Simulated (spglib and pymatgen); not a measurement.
## RbTlF₄ in Pca2₁

Space group Pca2₁ (No. 29); a = 8.4512 Å, b = 6.3389 Å, c = 8.6267 Å, α = β = γ = 90.00°

| atom | site | symmetry | x | y | z |
|---|---|---|---|---|---|
| Rb | 4a | 1 | 0.1938 | 0.5079 | 0.2352 |
| Tl | 4a | 1 | 0.9932 | 0.0002 | 0.4875 |
| F | 4a | 1 | 0.7427 | 0.1386 | 0.4784 |
| F | 4a | 1 | 0.0175 | 0.1085 | 0.2381 |
| F | 4a | 1 | 0.4362 | 0.3029 | 0.0548 |
| F | 4a | 1 | 0.4131 | 0.3024 | 0.4261 |

Problem. Decompose the zone-centre vibrations into irreducible representations and say which are IR or Raman active.

Solution. Point group mm2, 24 atoms in the primitive cell, 72 modes. Γ = 18A1 + 18A2 + 18B1 + 18B2. Acoustic: A1 + B1 + B2. IR active: 17A1 + 17B1 + 17B2. Raman active: 17A1 + 18A2 + 17B1 + 17B2. Silent: none. (Labels as in phonopy's character tables, standard setting.)

Structure: Materials Project mp-1191979, relaxed with DFT. Analysis: spglib and pymatgen, 0.01 Å.
